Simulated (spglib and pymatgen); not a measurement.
Space group Pnma (No. 62); a = 7.373 Å, b = 7.082 Å, c = 5.589 Å, α = β = γ = 90.00°

```csv
atom,site,symmetry,x,y,z
Tb,4c,.m.,0.0309,0.2500,0.6454
Ga,4c,.m.,0.3836,0.2500,0.3553
Pd,8d,1,0.1823,0.0516,0.0884
```

Compute the powder pattern for Fe Kα radiation (λ = 1.93735 Å).

Simulated powder pattern, Fe Kα, λ = 1.93735 Å (kinematic, ideal powder, no thermal factors, no anomalous dispersion; the 30 strongest lines at most, above 1 %, up to 2θ = 90°):

| 2θ (°) | I/Imax (%) | hkl |
|---|---|---|
| 40.14 | 51 | (211) |
| 40.91 | 41 | (121) |
| 43.52 | 30 | (102) |
| 44.58 | 78 | (220) |
| 46.55 | 100 | (112) |
| 49.30 | 49 | (221) |
| 51.01 | 59 | (301) |
| 51.57 | 7.6 | (202) |
| 52.41 | 12 | (022) |
| 52.91 | 18 | (031) |
| 53.71 | 15 | (311) |
| 54.87 | 30 | (122) |
| 55.35 | 41 | (131) |
| 58.32 | 11 | (230) |
| 66.34 | 15 | (040) |
| 67.15 | 13 | (132) |
| 67.19 | 15 | (401) |
| 69.50 | 14 | (411) |
| 73.52 | 5.1 | (213) |
| 74.03 | 5.3 | (123) |
| 80.13 | 13 | (223) |
| 81.45 | 6.6 | (303) |
| 82.97 | 8.3 | (033) |
| 83.56 | 22 | (332) |
| 83.62 | 7.1 | (313) |
| 83.63 | 14 | (430) |
| 87.09 | 6.3 | (431) |
| 87.78 | 9.5 | (004) |
| 88.25 | 8.1 | (341) |
| 89.76 | 4.3 | (104) |

Coordinates from mp-1188749 of the Materials Project (computed, not measured). By spglib and pymatgen, symprec 0.01 Å.
